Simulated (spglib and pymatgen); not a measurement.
Sr2TmNbO6: a form to analyse

Space group Pnn2 (No. 34); a = 5.9395 Å, b = 8.3554 Å, c = 5.9063 Å, α = β = γ = 90.00°

| atom | site | symmetry | x | y | z |
|---|---|---|---|---|---|
| Sr | 4c | 1 | 0.5192 | 0.2484 | 0.0042 |
| Tm | 2b | ..2 | 0.0000 | 0.5000 | 0.0036 |
| Nb | 2a | ..2 | 0.0000 | 0.0000 | 0.0032 |
| O | 4c | 1 | 0.2497 | 0.5087 | 0.2742 |
| O | 4c | 1 | 0.4866 | 0.2603 | 0.4819 |
| O | 4c | 1 | 0.7694 | 0.0040 | 0.2523 |

Question: List the spots of the zero-order Laue zone for the beam along [001].

Answer: one of each Friedel pair, out to 0.68 1/Å (kinematic intensities, thin crystal, no double diffraction; above 0.5 % of the strongest):

```csv
hkl,g (1/Å),d (Å),I (%)
020,0.239,4.178,3.8
200,0.337,2.970,68
210,0.357,2.798,0.6
2 -1 0,0.357,2.798,0.6
220,0.413,2.421,5.3
2 -2 0,0.413,2.421,5.3
040,0.479,2.089,100
310,0.519,1.926,0.6
3 -1 0,0.519,1.926,0.6
240,0.585,1.709,25
2 -4 0,0.585,1.709,25
330,0.620,1.614,0.6
3 -3 0,0.620,1.614,0.6
400,0.673,1.485,47
410,0.684,1.462,0.6
4 -1 0,0.684,1.462,0.6
```

Coordinates from mp-557387 of the Materials Project (computed, not measured). Worked out with spglib and pymatgen to 0.01 Å.
